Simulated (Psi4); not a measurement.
ClO$_{3}$Re (SMILES [O]=[Re](=[O])(=[O])[Cl]), singlet, at a GFN2-xTB geometry (such geometries of metal compounds can be far from the true shape) (core potentials on Re), with bond 2-1 at 2.0 times its length. Base run: CAM-B3LYP/def2-SV(P) run with Psi4.

Psi4 was given this input:
```
memory 2 GB

molecule mol {
0 1
  Re    0.168127   -0.013475   -0.119101
  O     2.151325    2.544900    0.644638
  O     0.904925   -1.467002    0.212262
  O    -0.329928    0.062255   -1.703911
  Cl   -1.558074    0.124877    1.103743
}

set basis def2-sv(p)
set reference rks

energy('cam-b3lyp')
print_variables()
```

The base run was repeated with changes; each row names its change, and settings that it needs were set with it.

```json
[
 {"change": "base", "ΔE vs base (mEh)": "0.000", "SCF cycles": "27", "grid points": "109264", "basis functions": "85", "outcome": "converged"},
 {"change": "guess = huckel", "ΔE vs base (mEh)": "-0.001", "SCF cycles": "31", "grid points": "109264", "basis functions": "85", "outcome": "converged"},
 {"change": "ints_tolerance = 1e-8", "ΔE vs base (mEh)": "0.000", "SCF cycles": "26", "grid points": "109264", "basis functions": "85", "outcome": "converged"},
 {"change": "scf_type = direct", "ΔE vs base (mEh)": "-0.002", "SCF cycles": "29", "grid points": "109264", "basis functions": "85", "outcome": "converged"},
 {"change": "d_convergence = 1e-10", "ΔE vs base (mEh)": "-0.001", "SCF cycles": "46", "grid points": "109264", "basis functions": "85", "outcome": "converged"},
 {"change": "diis_max_vecs = 15", "ΔE vs base (mEh)": "0.000", "SCF cycles": "29", "grid points": "109264", "basis functions": "85", "outcome": "converged"},
 {"change": "basis_guess = true", "ΔE vs base (mEh)": "-", "SCF cycles": "-", "grid points": "-", "basis functions": "-", "outcome": "input refused"},
 {"change": "df_basis_scf = cc-pvtz-jkfit", "ΔE vs base (mEh)": "-", "SCF cycles": "-", "grid points": "-", "basis functions": "85", "outcome": "input refused"},
 {"change": "scf_type = pk", "ΔE vs base (mEh)": "-0.001", "SCF cycles": "27", "grid points": "109264", "basis functions": "85", "outcome": "converged"},
 {"change": "d_convergence = 1e-4", "ΔE vs base (mEh)": "0.002", "SCF cycles": "21", "grid points": "109264", "basis functions": "85", "outcome": "converged"},
 {"change": "cholesky_tolerance = 1e-6 (with scf_type cd)", "ΔE vs base (mEh)": "-", "SCF cycles": "-", "grid points": "-", "basis functions": "-", "outcome": "input refused"},
 {"change": "diis_max_vecs = 3", "ΔE vs base (mEh)": "-", "SCF cycles": "-", "grid points": "-", "basis functions": "85", "outcome": "not converged"},
 {"change": "dft_pruning_scheme = robust", "ΔE vs base (mEh)": "0.000", "SCF cycles": "26", "grid points": "82392", "basis functions": "85", "outcome": "converged"}
]
```

- basis_guess = true: ended with `psi4.driver.qcdb.exceptions.BasisSetNotFound: BasisSet::construct: Unable to find a basis set for atom 1 for key BASIS among:`
- df_basis_scf = cc-pvtz-jkfit: ended with `psi4.driver.qcdb.exceptions.BasisSetNotFound: BasisSet::construct: Unable to find a basis set for atom 1 for key JKFIT among:`
- cholesky_tolerance = 1e-6 (with scf_type cd): ended with `psi4.driver.p4util.exceptions.ValidationError: SCF: SCF_TYPE (CD) not supported for range-separated functionals, plese use SCF_TYPE = 'DF' to automatically select the correct JK build.`
